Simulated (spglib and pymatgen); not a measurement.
**Tm2PbSe4 in Pnma**

Space group Pnma (No. 62); a = 12.5659 Å, b = 4.0997 Å, c = 14.9612 Å, α = β = γ = 90.00°

| atom | site | symmetry | x | y | z |
|---|---|---|---|---|---|
| Tm | 4c | .m. | 0.0725 | 0.2500 | 0.6003 |
| Tm | 4c | .m. | 0.0716 | 0.2500 | 0.1069 |
| Pb | 4c | .m. | 0.2286 | 0.2500 | 0.3368 |
| Se | 4c | .m. | 0.1341 | 0.7500 | 0.4787 |
| Se | 4c | .m. | 0.2170 | 0.7500 | 0.1732 |
| Se | 4c | .m. | 0.0810 | 0.2500 | 0.9187 |
| Se | 4c | .m. | 0.4943 | 0.2500 | 0.2129 |

Q: List all atoms of the conventional cell.

A: 28 atoms, in fractional coordinates:

```json
[
 {"atom": "Tm", "x": "0.0725", "y": "0.2500", "z": "0.6003"},
 {"atom": "Tm", "x": "0.4275", "y": "0.7500", "z": "0.1003"},
 {"atom": "Tm", "x": "0.5725", "y": "0.2500", "z": "0.8997"},
 {"atom": "Tm", "x": "0.9275", "y": "0.7500", "z": "0.3997"},
 {"atom": "Tm", "x": "0.0716", "y": "0.2500", "z": "0.1069"},
 {"atom": "Tm", "x": "0.4284", "y": "0.7500", "z": "0.6069"},
 {"atom": "Tm", "x": "0.5716", "y": "0.2500", "z": "0.3931"},
 {"atom": "Tm", "x": "0.9284", "y": "0.7500", "z": "0.8931"},
 {"atom": "Pb", "x": "0.2286", "y": "0.2500", "z": "0.3368"},
 {"atom": "Pb", "x": "0.2714", "y": "0.7500", "z": "0.8368"},
 {"atom": "Pb", "x": "0.7286", "y": "0.2500", "z": "0.1632"},
 {"atom": "Pb", "x": "0.7714", "y": "0.7500", "z": "0.6632"},
 {"atom": "Se", "x": "0.1341", "y": "0.7500", "z": "0.4787"},
 {"atom": "Se", "x": "0.3659", "y": "0.2500", "z": "0.9787"},
 {"atom": "Se", "x": "0.6341", "y": "0.7500", "z": "0.0213"},
 {"atom": "Se", "x": "0.8659", "y": "0.2500", "z": "0.5213"},
 {"atom": "Se", "x": "0.2170", "y": "0.7500", "z": "0.1732"},
 {"atom": "Se", "x": "0.2830", "y": "0.2500", "z": "0.6732"},
 {"atom": "Se", "x": "0.7170", "y": "0.7500", "z": "0.3268"},
 {"atom": "Se", "x": "0.7830", "y": "0.2500", "z": "0.8268"},
 {"atom": "Se", "x": "0.0810", "y": "0.2500", "z": "0.9187"},
 {"atom": "Se", "x": "0.4190", "y": "0.7500", "z": "0.4187"},
 {"atom": "Se", "x": "0.5810", "y": "0.2500", "z": "0.5813"},
 {"atom": "Se", "x": "0.9190", "y": "0.7500", "z": "0.0813"},
 {"atom": "Se", "x": "0.0057", "y": "0.7500", "z": "0.7129"},
 {"atom": "Se", "x": "0.4943", "y": "0.2500", "z": "0.2129"},
 {"atom": "Se", "x": "0.5057", "y": "0.7500", "z": "0.7871"},
 {"atom": "Se", "x": "0.9943", "y": "0.2500", "z": "0.2871"}
]
```

Structure: Materials Project mp-1192734, relaxed with DFT. Analysis: spglib and pymatgen, 0.01 Å.
